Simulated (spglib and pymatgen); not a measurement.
Na₂BeF₄ structure problem

This cell was written in a non-standard basis with a shifted origin.

```
CELL_PARAMETERS angstrom
      4.25257   -12.94138    -5.41260
      2.49002    -8.36669    -7.91570
      4.59151     4.36449     4.74351
ATOMIC_POSITIONS crystal
  Be 0.25635 0.72273 0.50129
  Be 0.76523 0.28873 0.96703
  Be 0.76523 0.78873 0.57617
  Be 0.25635 0.22273 0.89215
  F  0.33710 0.46847 0.41750
  F  0.03007 0.46428 0.40690
  F  0.49741 0.45152 0.34820
  F  0.22276 0.39694 0.90169
  F  0.79882 0.61452 0.56663
  F  0.79882 0.11452 0.69533
  F  0.68448 0.54299 0.05082
  F  0.68448 0.04299 0.83940
  F  0.33710 0.96847 0.62892
  F  0.99151 0.04718 0.45124
  F  0.49741 0.95152 0.98494
  F  0.99151 0.54718 0.06142
  F  0.22276 0.89694 0.77299
  F  0.52417 0.05994 0.48338
  F  0.52417 0.55994 0.12012
  F  0.03007 0.96428 0.01708
  Na 0.59661 0.04729 0.01860
  Na 0.42497 0.96417 0.44972
  Na 0.86403 0.51925 0.08721
  Na 0.15755 0.49221 0.38111
  Na 0.42497 0.46417 0.76384
  Na 0.59661 0.54729 0.70448
  Na 0.86403 0.01925 0.11463
  Na 0.15755 0.99221 0.35369
```

Reduce this cell to its standard setting and name the space group.

Monoclinic, point group 2/m, Pearson symbol mP28; the primitive cell holds 28 atoms. Sites, in one of the equivalent choices of origin:

Space group P2₁/c (No. 14); a = 5.505 Å, b = 7.914 Å, c = 8.731 Å, α = 90.00°, β = 118.39°, γ = 90.00°

```
atom  site  symmetry       x       y       z
----  ----  --------  ------  ------  ------
Na      4e         1  0.5858  0.3429  0.3726
Na      4e         1  0.8532  0.4863  0.1332
Be      4e         1  0.2456  0.1954  0.0374
F       4e         1  0.4866  0.3184  0.0676
F       4e         1  0.2120  0.4356  0.3968
F       4e         1  0.3263  0.1057  0.2109
F       4e         1  0.0193  0.6949  0.0222
```

Coordinates from mp-3855 of the Materials Project (computed, not measured). Analysis: spglib and pymatgen, 0.01 Å.
